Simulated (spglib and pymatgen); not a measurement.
MgZn3S4 structure problem

This cell was written in a non-standard basis with a shifted origin.

```
CELL_PARAMETERS angstrom
     -0.57347    -4.75493    -6.04743
      1.39199    -0.57770     5.24247
     -4.39178    -6.32470     0.46916
ATOMIC_POSITIONS crystal
  Mg 0.22818 0.62531 0.75424
  S  0.22818 0.88164 0.01057
  S  0.22818 0.88164 0.49791
  S  0.71552 0.85632 0.01057
  S  0.74084 0.88164 0.49791
  Zn 0.22818 0.62531 0.25424
  Zn 0.72818 0.62531 0.75424
  Zn 0.72818 0.62531 0.25424
```

### Question
What is the symmetry of this crystal? Give space group, standard cell and sites.

### Answer
Cubic, point group -43m, Pearson symbol cP8; the primitive cell holds 8 atoms. Sites, in one of the equivalent choices of origin:

Space group P-43m (No. 215); a = b = c = 5.4548 Å, α = β = γ = 90.00°

```
atom  site  symmetry       x       y       z
----  ----  --------  ------  ------  ------
Mg      1b      -43m  0.5000  0.5000  0.5000
Zn      3d     -42.m  0.0000  0.0000  0.5000
S       4e       .3m  0.2437  0.2437  0.2437
```

Coordinates from mp-1120718 of the Materials Project (computed, not measured). Analysis: spglib and pymatgen, 0.01 Å.
